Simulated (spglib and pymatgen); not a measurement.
# ReF7: a form to analyse

ReF7: triclinic, a = 5.0583 Å, b = 5.0961 Å, c = 9.1488 Å, α = 91.07°, β = 93.16°, γ = 114.33°.

Problem. Give the spacings of the planes (-2 3 1) and (0 1 -1) and the angle between them.

Solution. d(-2 3 1) = 1.608 Å, d(0 1 -1) = 4.213 Å, angle between normals 52.5°; both lie in the zone [-2 -1 -1].

Problem. Give the spacings of the planes (1 -1 2) and (-1 3 -2) and the angle between them.

Solution. d(1 -1 2) = 3.082 Å, d(-1 3 -2) = 1.599 Å, angle between normals 139.9°; both lie in the zone [-2 0 1].

Problem. Compute d for (1 -1 3) and (-1 3 -1) and their interplanar angle.

Solution. d(1 -1 3) = 2.451 Å, d(-1 3 -1) = 1.671 Å, angle between normals 125.3°; both lie in the zone [-4 -1 1].

The structure is the DFT-relaxed one (GGA, GGA+U or r2SCAN) of Materials Project entry mp-643265. By spglib and pymatgen, symprec 0.01 Å.
